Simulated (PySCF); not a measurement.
Gas-phase reaction: HgI₂ + H₂ = Hg + 2 HI

Computed with PySCF and rigid-rotor harmonic-oscillator thermochemistry at 1 bar. † marks an energy on the PBE0/def2-TZVP geometry and frequencies. MP2 freezes the core. All species are closed-shell singlets. B3LYP is the form with VWN-RPA correlation. Hg, I: scalar-relativistic def2 core potential, no spin-orbit coupling. MP2 isn't extrapolated to the basis-set limit; its ΔH°(298 K) is 66.3 kJ in def2-SVP and 99.6 kJ in def2-TZVPP. The harmonic model lacks anharmonicity and excited electronic states, which grow with temperature; levels with a mode under 35 cm⁻¹ are left out. Soft modes under 120 cm⁻¹ make the harmonic entropy rough for HgI₂.

ΔH° and ΔS° at 298 K: B3LYP/def2-TZVP† 88 kJ, 129 J/K; M06-2X/def2-TZVP† 124 kJ, 129 J/K; MP2/def2-SVP† 66 kJ, 129 J/K; PBE/def2-TZVP† 103 kJ, 129 J/K.

### Question
With the heat capacities included, give log10 K (1 bar) at 500, 800, 1200, 1600, 1800 K from B3LYP/def2-TZVP†, M06-2X/def2-TZVP†, MP2/def2-SVP†, PBE/def2-TZVP†.

### Answer
```csv
T (K),B3LYP/def2-TZVP†,M06-2X/def2-TZVP†,MP2/def2-SVP†,PBE/def2-TZVP†
500,-2.6,-6.2,-0.3,-4.1
800,0.8,-1.5,2.2,-0.2
1200,2.5,1.0,3.5,1.9
1600,3.4,2.3,4.1,2.9
1800,3.7,2.7,4.3,3.3
```
